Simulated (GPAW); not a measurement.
# Mg/Cu(111) in an electric field

How does Mg/Cu(111) screen a perpendicular field?

Calculated with GPAW 26.7.0; GPAW, PAW setups; slab in vacuum, relaxation, in the first sound run; inputs show where later runs differ.

### Step 1. Starting point

The cell holds 5 atoms: 4 Cu and 1 Mg. Its edges and angles: a = 2.553 Å, b = 2.553 Å, c = 24.711 Å, α = 90.0°, β = 90.0°, γ = 60.0°. Vacuum lies along c.

Structure file:

```cif
data_structure
_symmetry_space_group_name_H-M 'P 1'
_symmetry_Int_Tables_number 1
_cell_length_a 2.5527
_cell_length_b 2.5527
_cell_length_c 24.7113
_cell_angle_alpha 90.000
_cell_angle_beta 90.000
_cell_angle_gamma 60.000
_cell_volume 139.45
loop_
_atom_site_label
_atom_site_type_symbol
_atom_site_fract_x
_atom_site_fract_y
_atom_site_fract_z
_atom_site_occupancy
Cu1 Cu 0.00000 0.00000 0.32374 1
Cu2 Cu 0.33333 0.33333 0.40808 1
Cu3 Cu 0.66667 0.66667 0.49242 1
Cu4 Cu 0.00000 0.00000 0.57677 1
Mg5 Mg 0.66667 0.66667 0.67626 1
```

### Step 2. Relaxing the atoms

Forces are removed first; all later runs use this geometry. The lowest 2 atoms are held at bulk positions and keep their forces.

Contents of run.py:

```python
import json
import numpy as np
from ase import Atoms
from ase.constraints import FixAtoms
from ase.optimize import BFGS
from gpaw import GPAW, PW

slab = Atoms(
    ['Cu', 'Cu', 'Cu', 'Cu', 'Mg'],
    positions=[
        [0.00000, 0.00000, 8.00000],
        [1.27633, 0.73689, 10.08423],
        [2.55266, 1.47378, 12.16847],
        [0.00000, 0.00000, 14.25270],
        [2.55266, 1.47378, 16.71132]],
    cell=[[2.55266, 0.0, 0.0], [1.27633, 2.21066, 0.0], [0.0, 0.0, 24.71132]],
    pbc=[True, True, False])

slab.calc = GPAW(mode=PW(400), xc='PBE', kpts={'size': (14, 14, 1), 'gamma': True},
                 occupations={'name': 'fermi-dirac', 'width': 0.1}, nbands='200%',
                 convergence={'density': 1e-05}, maxiter=200,
                 poissonsolver={'dipolelayer': 'xy'},
                 symmetry={'tolerance': 1e-3, 'extra_ids': [1, 1, 0, 0, 0]}, txt='slab.txt')
result = {}
slab.set_constraint(FixAtoms([0, 1]))
path = []
opt = BFGS(slab, maxstep=0.2)
opt.attach(lambda: path.append((slab.get_potential_energy(), slab.positions.tolist(), slab.get_forces().tolist())))
result['relaxed'] = bool(opt.run(fmax=0.03, steps=40))
result['path'] = path
energy = slab.get_potential_energy()
fermi = slab.calc.get_fermi_level()
v = slab.calc.get_electrostatic_potential().mean((0, 1)) - fermi
n = slab.calc.get_pseudo_density().mean((0, 1))
L = slab.cell[2, 2]
z = np.arange(len(v)) * L / len(v)
low, high = slab.positions[:, 2].min(), slab.positions[:, 2].max()
below, above = np.interp([low - 5.8, high + 5.8], z, v)
slopes = [np.interp(x, z, np.gradient(v, z)) for x in (low - 5.8, high + 5.8)]
eps = np.array([[slab.calc.get_eigenvalues(k, s) for k in range(len(slab.calc.get_ibz_k_points()))]
                for s in range(slab.calc.get_number_of_spins())]) - fermi
top, bottom = eps[eps < 0].max(), eps[eps > 0].min()
dipole = slab.get_dipole_moment()[2]
print(f'energy {energy:.4f} eV, Fermi level {fermi:.4f} eV, dipole {dipole:.5f} e A')
print(f'potential 5.8 A off the faces, from the Fermi level: lower {below:.4f} eV, upper {above:.4f} eV')
print(f'slope of the potential there: lower {slopes[0]:.5f}, upper {slopes[1]:.5f} eV/A')
print(f'nearest levels on the mesh: {top:.4f} and {bottom:.4f} eV')
print('magnetic moment', round(slab.get_magnetic_moment(), 3))
result.update(energy=energy, fermi=fermi, dipole=dipole, below=below, above=above, slopes=slopes, edges=[top, bottom],
              z=z.tolist(), v=v.tolist(), n=n.tolist(), positions=slab.positions.tolist(),
              forces=slab.get_forces(apply_constraint=False).tolist(), moments=slab.get_magnetic_moments().tolist())
json.dump(result, open('result.json', 'w'))
```

Started as:

```console
$ OMP_NUM_THREADS=1 OPENBLAS_NUM_THREADS=1 python run.py
```

Log:

```text
Step          Energy          fmax
BFGS:    0      -14.230441        0.299156
BFGS:    1      -14.232044        0.267941
BFGS:    2      -14.238538        0.121036
BFGS:    3      -14.238794        0.118645
BFGS:    4      -14.239904        0.061213
BFGS:    5      -14.240120        0.020128
energy -14.2139 eV, Fermi level 1.0237 eV, dipole 0.02514 e A
potential 5.8 A off the faces, from the Fermi level: lower 4.8228 eV, upper 4.0356 eV
slope of the potential there: lower -0.00016, upper 0.00020 eV/A
nearest levels on the mesh: -0.0985 and 0.0820 eV
magnetic moment 0.0
```

Wall time 8.6 min (1 thread of Arm Neoverse V1, shared host); peak memory 0.22 GiB.

Step by step:

```csv
step,energy less that of the first step (eV),largest force (eV/Å)
1,0.0000,0.2992
2,-0.0015,0.2679
3,-0.0074,0.1210
4,-0.0076,0.1186
5,-0.0084,0.0612
6,-0.0085,0.0201
```

The atoms that moved most (Å):

```csv
atom,dx,dy,dz,length
Cu4,0.000,0.000,0.053,0.053
Mg5,0.000,0.000,-0.032,0.032
Cu3,0.000,0.000,0.010,0.010
```

The relaxed structure:

```
Cu Mg
1.0
     2.55266    0.00000    0.00000
     1.27633    2.21066    0.00000
     0.00000    0.00000   24.71132
Cu Mg
4 1
Cartesian
  0.0000 0.0000 8.0000
  1.2763 0.7369 10.0842
  2.5527 1.4738 12.1784
  0.0000 0.0000 14.3054
  2.5527 1.4738 16.6791
```

Numbers from this step:

```yaml
dipole_along_the_normal: 0.02514 e·Å
levels_nearest_the_fermi_level_on_the_mesh: -0.09854, 0.08202 eV from the Fermi level
upper_work_function: 4.036 eV
lower_work_function: 4.823 eV
```

The electrostatic potential energy of an electron (without an applied field's), less the Fermi level, planar mean oscillates, so the rows of the table below give means over windows of 2.16 Å about each position, cut where the curve ends. Its maxima inside the range that stand out by 2 % of the span (Å: eV): 9.1: 0.00660, 11.1: 0.0935, 13.3: 0.195, 15.4: 0.295. Its minima: 8.0: -18.9, 10.1: -19.1, 12.1: -19.0, 14.3: -19.2, 16.7: -16.9.

Table of electrostatic potential energy of an electron (without an applied field's), less the Fermi level, planar mean by z; means over each step:

```csv
z (Å),"electrostatic potential energy of an electron (without an applied field's), less the Fermi level, planar mean (eV)"
1.08,4.79
3.24,4.82
5.40,4.67
7.56,-6.58
9.72,-7.90
11.88,-7.81
14.04,-7.83
16.20,-7.48
18.36,1.74
20.52,4.02
22.68,4.04
```

The pseudo valence density, planar mean by z:

z (Å), pseudo valence density, planar mean (e/Å³) and a bar:
```
      4.5       0.00 
      5.0       0.00 
      5.5       0.00 
      6.0       0.01 
      6.5       0.03 
      7.0       0.12 ##
      7.5       0.66 ########
      8.0       2.34 ##############################
      8.5       0.67 #########
      9.0       0.25 ###
      9.5       0.49 ######
     10.0       2.17 ############################
     10.5       0.85 ###########
     11.0       0.26 ###
     11.5       0.38 #####
     12.0       1.87 ########################
     12.5       1.26 ################
     13.0       0.28 ####
     13.5       0.30 ####
     14.0       1.30 #################
     14.5       1.83 #######################
     15.0       0.36 #####
     15.5       0.17 ##
     16.0       0.22 ###
     16.5       1.83 #######################
     17.0       1.15 ###############
     17.5       0.13 ##
     18.0       0.06 #
     18.5       0.02 
     19.0       0.01 
     19.5       0.00 
     20.0       0.00 
     20.5       0.00
```

The relaxation lowered the energy of the cell by 0.00854 eV (energies extrapolated to zero smearing; the optimiser's log prints free energies). The largest force left on a free atom is 0.020 eV/Å.

### Step 3. Plane waves, PBE

The work function is the vacuum plateau of the electrostatic potential less the Fermi level; a dipole layer lets the two faces have plateaus of their own.

This step: GPAW, PAW setups; slab in vacuum (GPAW 26.7.0).

Changes to run.py since step 2:

```diff
@@ -3,4 +3,2 @@
 from ase import Atoms
-from ase.constraints import FixAtoms
-from ase.optimize import BFGS
 from gpaw import GPAW, PW
@@ -12,5 +10,5 @@
         [1.27633, 0.73689, 10.08423],
-        [2.55266, 1.47378, 12.16847],
-        [0.00000, 0.00000, 14.25270],
-        [2.55266, 1.47378, 16.71132]],
+        [2.55266, 1.47378, 12.17838],
+        [-0.00000, -0.00000, 14.30537],
+        [2.55266, 1.47378, 16.67910]],
     cell=[[2.55266, 0.0, 0.0], [1.27633, 2.21066, 0.0], [0.0, 0.0, 24.71132]],
@@ -22,10 +20,4 @@
                  poissonsolver={'dipolelayer': 'xy'},
-                 symmetry={'tolerance': 1e-3, 'extra_ids': [1, 1, 0, 0, 0]}, txt='slab.txt')
+                 symmetry={'tolerance': 1e-3}, txt='slab.txt')
 result = {}
-slab.set_constraint(FixAtoms([0, 1]))
-path = []
-opt = BFGS(slab, maxstep=0.2)
-opt.attach(lambda: path.append((slab.get_potential_energy(), slab.positions.tolist(), slab.get_forces().tolist())))
-result['relaxed'] = bool(opt.run(fmax=0.03, steps=40))
-result['path'] = path
 energy = slab.get_potential_energy()
```

Log:

```text
energy -14.2139 eV, Fermi level 1.0237 eV, dipole 0.02512 e A
potential 5.8 A off the faces, from the Fermi level: lower 4.8228 eV, upper 4.0353 eV
slope of the potential there: lower -0.00008, upper 0.00019 eV/A
nearest levels on the mesh: -0.0984 and 0.0817 eV
magnetic moment 0.0
```

Wall time 2.4 min (1 thread); peak memory 0.22 GiB.

This step gave:

```
dipole along the normal                    : 0.02512 e·Å
levels nearest the Fermi level on the mesh : -0.09839, 0.08173 eV from the Fermi level
upper work function                        : 4.035 eV
```

The electrostatic potential energy of an electron (without an applied field's), less the Fermi level, planar mean oscillates, so the rows of the table below give means over windows of 2.16 Å about each position, cut where the curve ends. Its maxima inside the range that stand out by 2 % of the span (Å: eV): 9.1: 0.00702, 11.1: 0.0937, 13.3: 0.195, 15.4: 0.295. Its minima: 8.0: -18.9, 10.1: -19.1, 12.1: -19.0, 14.3: -19.2, 16.7: -16.9.

Electrostatic potential energy of an electron (without an applied field's), less the Fermi level, planar mean against z; means over each step:

```csv
z (Å),"electrostatic potential energy of an electron (without an applied field's), less the Fermi level, planar mean (eV)"
1.08,4.79
3.24,4.82
5.40,4.67
7.56,-6.58
9.72,-7.90
11.88,-7.81
14.04,-7.83
16.20,-7.48
18.36,1.74
20.52,4.02
22.68,4.04
```

The pseudo valence density, planar mean oscillates, so the rows of the table below give means over windows of 2.06 Å about each position, cut where the curve ends. Its maxima inside the range that stand out by 2 % of the span (Å: e/Å³): 8.0: 2.41, 10.1: 2.43, 12.1: 2.42, 14.2: 2.27, 16.7: 2.46. Its minima: 9.1: 0.240, 11.1: 0.239, 13.2: 0.231, 15.7: 0.153.

The pseudo valence density, planar mean by z; means over each step:

z (Å), pseudo valence density, planar mean (e/Å³) and a bar:
```
     3.09       0.00 
     5.15       0.00 
     7.21       0.71 #######################
     9.27       0.93 ##############################
    11.33       0.92 ##############################
    13.39       0.88 #############################
    15.45       0.58 ###################
    17.51       0.63 ####################
    19.57       0.00 
    21.63       0.00
```

The potential is flat to 1.9e-4 eV/Å where it is read, so the vacuum is wide enough.

### Step 4. In a field

A uniform field along the normal polarises the slab; the atoms stay fixed, so this is the electronic response alone.

Changes to run.py since step 3:

```diff
@@ -4,2 +4,3 @@
 from gpaw import GPAW, PW
+from gpaw.external import ConstantElectricField
 
@@ -20,2 +21,3 @@
                  poissonsolver={'dipolelayer': 'xy'},
+                 external=ConstantElectricField(-0.2, [0, 0, 1]),
                  symmetry={'tolerance': 1e-3}, txt='slab.txt')
```

Log:

```text
energy -14.2163 eV, Fermi level 1.0101 eV, dipole -0.05104 e A
potential 5.8 A off the faces, from the Fermi level: lower 3.6381 eV, upper 5.2745 eV
slope of the potential there: lower -0.00042, upper 0.00074 eV/A
nearest levels on the mesh: -0.0986 and 0.0796 eV
magnetic moment 0.0
```

Run time: 19 min. Hardware: 1 thread; peak memory 0.48 GiB.

This step gave:

```
dipole along the normal                                         : -0.05104 e·Å
levels nearest the Fermi level on the mesh                      : -0.09859, 0.07960 eV from the Fermi level
potential below the slab, the applied field's own ramp left out : 3.638 eV from the Fermi level
potential above the slab, the applied field's own ramp left out : 5.274 eV from the Fermi level
```

The electrostatic potential energy of an electron (without an applied field's), less the Fermi level, planar mean by z:

```csv
z (Å),"electrostatic potential energy of an electron (without an applied field's), less the Fermi level, planar mean (eV)"
0.0,4.46
0.5,3.64
1.0,3.64
1.5,3.64
2.0,3.64
2.5,3.64
3.0,3.64
3.5,3.64
4.0,3.64
4.5,3.63
5.0,3.62
5.5,3.58
6.0,3.41
6.5,2.79
7.0,0.501
7.5,-8.00
8.0,-19.7
8.5,-7.88
9.0,-0.733
9.5,-5.72
10.0,-19.0
10.5,-10.1
11.0,-0.587
11.5,-3.28
12.0,-16.7
12.5,-12.6
13.0,-0.917
13.5,-1.01
14.0,-12.9
14.5,-16.0
15.0,-2.42
15.5,0.778
16.0,-4.02
16.5,-14.3
17.0,-11.4
17.5,-1.65
18.0,2.80
18.5,4.47
19.0,5.02
19.5,5.20
20.0,5.25
20.5,5.27
21.0,5.27
21.5,5.27
22.0,5.27
22.5,5.27
23.0,5.27
23.5,5.27
24.0,5.28
24.5,4.94
```

The dipole is now -0.0510 e Å, against 0.025 in the run without a field.

### Step 5. Field on

Changes to run.py since step 4:

```diff
@@ -21,3 +21,3 @@
                  poissonsolver={'dipolelayer': 'xy'},
-                 external=ConstantElectricField(-0.2, [0, 0, 1]),
+                 external=ConstantElectricField(-0.1, [0, 0, 1]),
                  symmetry={'tolerance': 1e-3}, txt='slab.txt')
```

Log:

```text
energy -14.2131 eV, Fermi level 1.0177 eV, dipole -0.01324 e A
potential 5.8 A off the faces, from the Fermi level: lower 4.2288 eV, upper 4.6531 eV
slope of the potential there: lower -0.00021, upper 0.00039 eV/A
nearest levels on the mesh: -0.0985 and 0.0808 eV
magnetic moment 0.0
```

Run time: 12 min. Hardware: 1 thread; peak memory 0.48 GiB.

This step gave:

| Property | Result |
| --- | --- |
| dipole along the normal | -0.01324 e·Å |
| levels nearest the Fermi level on the mesh | -0.09850, 0.08081 eV from the Fermi level |
| potential below the slab, the applied field's own ramp left out | 4.229 eV from the Fermi level |
| potential above the slab, the applied field's own ramp left out | 4.653 eV from the Fermi level |

The electrostatic potential energy of an electron (without an applied field's), less the Fermi level, planar mean oscillates, so the rows of the table below give means over windows of 2.16 Å about each position, cut where the curve ends. Its maxima inside the range that stand out by 2 % of the span (Å: eV): 9.1: -0.323, 11.1: -0.0302, 13.3: 0.287, 15.4: 0.604. Its minima: 8.0: -19.3, 10.1: -19.3, 12.1: -19.0, 14.3: -19.0, 16.7: -16.5.

The electrostatic potential energy of an electron (without an applied field's), less the Fermi level, planar mean by z; means over each step:

```csv
z (Å),"electrostatic potential energy of an electron (without an applied field's), less the Fermi level, planar mean (eV)"
1.08,4.25
3.24,4.23
5.40,4.08
7.56,-7.06
9.72,-8.16
11.88,-7.86
14.04,-7.66
16.20,-7.10
18.36,2.32
20.52,4.64
22.68,4.65
```

The dipole is now -0.0132 e Å, against 0.025 in the run without a field.

### Step 6. In a field

Changes to run.py since step 5:

```diff
@@ -21,3 +21,3 @@
                  poissonsolver={'dipolelayer': 'xy'},
-                 external=ConstantElectricField(-0.1, [0, 0, 1]),
+                 external=ConstantElectricField(-0.05, [0, 0, 1]),
                  symmetry={'tolerance': 1e-3}, txt='slab.txt')
```

Log:

```text
energy -14.2130 eV, Fermi level 1.0209 eV, dipole 0.00565 e A
potential 5.8 A off the faces, from the Fermi level: lower 4.5252 eV, upper 4.3437 eV
slope of the potential there: lower -0.00013, upper 0.00024 eV/A
nearest levels on the mesh: -0.0986 and 0.0815 eV
magnetic moment 0.0
```

It took 10 min on 1 thread; peak memory 0.48 GiB.

### Step 7. Field on

Changes to run.py since step 6:

```diff
@@ -21,3 +21,3 @@
                  poissonsolver={'dipolelayer': 'xy'},
-                 external=ConstantElectricField(-0.05, [0, 0, 1]),
+                 external=ConstantElectricField(0.05, [0, 0, 1]),
                  symmetry={'tolerance': 1e-3}, txt='slab.txt')
```

Log:

```text
energy -14.2155 eV, Fermi level 1.0269 eV, dipole 0.04340 e A
potential 5.8 A off the faces, from the Fermi level: lower 5.1188 eV, upper 3.7267 eV
slope of the potential there: lower 0.00005, upper -0.00009 eV/A
nearest levels on the mesh: -0.0986 and 0.0828 eV
magnetic moment 0.0
```

Elapsed: 10 min, on 1 thread; peak memory 0.48 GiB.

The electrostatic potential energy of an electron (without an applied field's), less the Fermi level, planar mean by z:

```csv
z (Å),"electrostatic potential energy of an electron (without an applied field's), less the Fermi level, planar mean (eV)"
0.0,4.42
0.5,5.12
1.0,5.12
1.5,5.12
2.0,5.12
2.5,5.12
3.0,5.12
3.5,5.12
4.0,5.12
4.5,5.11
5.0,5.10
5.5,5.04
6.0,4.86
6.5,4.20
7.0,1.84
7.5,-6.78
8.0,-18.6
8.5,-6.91
9.0,0.105
9.5,-5.01
10.0,-18.4
10.5,-9.59
11.0,-0.249
11.5,-3.07
12.0,-16.6
12.5,-12.7
13.0,-1.08
13.5,-1.29
14.0,-13.4
14.5,-16.6
15.0,-3.08
15.5,-0.00846
16.0,-4.93
16.5,-15.4
17.0,-12.5
17.5,-2.94
18.0,1.39
18.5,2.99
19.0,3.51
19.5,3.66
20.0,3.71
20.5,3.72
21.0,3.72
21.5,3.73
22.0,3.73
22.5,3.73
23.0,3.73
23.5,3.73
24.0,3.73
24.5,4.01
```

### Step 8. In a field

Changes to run.py since step 7:

```diff
@@ -21,3 +21,3 @@
                  poissonsolver={'dipolelayer': 'xy'},
-                 external=ConstantElectricField(0.05, [0, 0, 1]),
+                 external=ConstantElectricField(0.1, [0, 0, 1]),
                  symmetry={'tolerance': 1e-3}, txt='slab.txt')
```

Log:

```text
energy -14.2182 eV, Fermi level 1.0295 eV, dipole 0.06229 e A
potential 5.8 A off the faces, from the Fermi level: lower 5.4165 eV, upper 3.4187 eV
slope of the potential there: lower 0.00017, upper -0.00025 eV/A
nearest levels on the mesh: -0.0984 and 0.0830 eV
magnetic moment 0.0
```

The job ended after 10 min (1 thread; peak memory 0.48 GiB).

The dipole is now 0.0623 e Å, against 0.025 in the run without a field.

### Step 9. In a field

Changes to run.py since step 8:

```diff
@@ -21,3 +21,3 @@
                  poissonsolver={'dipolelayer': 'xy'},
-                 external=ConstantElectricField(0.1, [0, 0, 1]),
+                 external=ConstantElectricField(0.2, [0, 0, 1]),
                  symmetry={'tolerance': 1e-3}, txt='slab.txt')
```

Log:

```text
energy -14.2264 eV, Fermi level 1.0339 eV, dipole 0.10000 e A
potential 5.8 A off the faces, from the Fermi level: lower 6.0126 eV, upper 2.8058 eV
slope of the potential there: lower 0.00033, upper -0.00057 eV/A
nearest levels on the mesh: -0.0986 and 0.0847 eV
magnetic moment 0.0
```

Run time: 11 min. Hardware: 1 thread; peak memory 0.48 GiB.

The dipole is now 0.1000 e Å, against 0.025 in the run without a field.

### Step 10. Field on

Changes to run.py since step 9:

```diff
@@ -21,3 +21,3 @@
                  poissonsolver={'dipolelayer': 'xy'},
-                 external=ConstantElectricField(0.2, [0, 0, 1]),
+                 external=ConstantElectricField(0.3, [0, 0, 1]),
                  symmetry={'tolerance': 1e-3}, txt='slab.txt')
```

Log:

```text
energy -14.2383 eV, Fermi level 1.0371 eV, dipole 0.13772 e A
potential 5.8 A off the faces, from the Fermi level: lower 6.6115 eV, upper 2.1950 eV
slope of the potential there: lower 0.00044, upper -0.00090 eV/A
nearest levels on the mesh: -0.0988 and 0.0861 eV
magnetic moment 0.0
```

Elapsed: 39 min, on 1 thread; peak memory 0.48 GiB.

The dipole is now 0.138 e Å, against 0.025 in the run without a field.

### Step 11. The series

The members are put on one axis.

This step: induced dipole against applied field (GPAW 26.7.0).

The dipole along the normal by field:

```csv
field (V/Å),dipole along the normal (e·Å)
-0.200,-0.0510
-0.100,-0.0132
-0.050,0.00565
0.000,0.0251
0.050,0.0434
0.100,0.0623
0.200,0.1000
0.300,0.138
```

### Step 12. Results

```
work function, upper and lower face            : 4.035 and 4.823 eV
dipole along the normal                        : 0.0251 e Å
induced dipole per field                       : 0.377 e Å per V/Å
out-of-plane polarisability per area, α/(ε0 A) : 12.1 Å
```

What this shows: The field induces 0.377 e Å per V/Å, a polarisable thickness α/(ε0 A) of 12.1 Å beside 8.68 Å between the outermost nuclei. A perfect conductor would give the distance between its two image planes; a dielectric of thickness t gives t(1 - 1/ε). The two faces differ by 0.79 eV, the step that the slab's dipole makes (e p/(ε0 A) gives 0.81 eV), so the dipole layer is needed. The induced dipole is linear in the field over this range. The cell of 5.64 Å² holds one Mg, started on one chosen site; other sites and coverages weren't tried. The in-plane lattice was kept as typed, which isn't the functional's own and leaves some strain; spin-orbit coupling and temperature are left out.

[Logs are printed without paths, hosts, clocks, repeated set-up lines and the standing remarks that a program may print on its own settings, such as how far it seeks lower states.]

[Hosts, paths, dates, database ids (printed as entryN), source tags and the programs' standing remarks are cut or masked in the printed files.]
